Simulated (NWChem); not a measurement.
|  | SMILES | formula | geometry optimised at |
|---|---|---|---|
| A | [GeH3][C]([SiH3])=O | CH6GeOSi | PBE0/def2-SVP |
| B | FC(F)(F)BCl | CHBClF3 | B3LYP/6-31G* (spherical d) |
| C | C#CC1CC1 | C5H6 | PBE0/def2-SVP |
| D | C#CC(F)(F)C#C | C5H2F2 | PBE0/def2-SVP |

Q: Rank by dipole moment, lowest first, as NWChem gives it at B3LYP/6-31G*. Flexible species stand in one conformer each, which need not be the lowest.

A: C (0.84 D), B (1.29 D), A (1.75 D), D (2.26 D)
